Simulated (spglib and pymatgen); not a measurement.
Space group P4/mbm (No. 127); a = b = 8.391 Å, c = 6.306 Å, α = β = γ = 90.00°

```
atom  site  symmetry       x       y       z
----  ----  --------  ------  ------  ------
Cs      4h      m.2m  0.3095  0.1905  0.5000
Cs      2a     4/m..  0.0000  0.0000  0.0000
Ti      2d      m.mm  0.0000  0.5000  0.0000
F       8k       ..m  0.1109  0.3891  0.2128
F       2b     4/m..  0.5000  0.5000  0.5000
F       4g      m.2m  0.3418  0.1582  0.0000
```

Task: List all atoms of the conventional cell.

Result: 22 atoms, in fractional coordinates:

```tsv
atom	x	y	z
Cs	0.1905	0.6905	0.5000
Cs	0.3095	0.1905	0.5000
Cs	0.6905	0.8095	0.5000
Cs	0.8095	0.3095	0.5000
Cs	0.0000	0.0000	0.0000
Cs	0.5000	0.5000	0.0000
Ti	0.0000	0.5000	0.0000
Ti	0.5000	0.0000	0.0000
F	0.1109	0.3891	0.2128
F	0.1109	0.3891	0.7872
F	0.3891	0.8891	0.2128
F	0.3891	0.8891	0.7872
F	0.6109	0.1109	0.2128
F	0.6109	0.1109	0.7872
F	0.8891	0.6109	0.2128
F	0.8891	0.6109	0.7872
F	0.0000	0.0000	0.5000
F	0.5000	0.5000	0.5000
F	0.1582	0.6582	0.0000
F	0.3418	0.1582	0.0000
F	0.6582	0.8418	0.0000
F	0.8418	0.3418	0.0000
```

Structure: Materials Project mp-12244, relaxed with DFT. By spglib and pymatgen, symprec 0.01 Å.
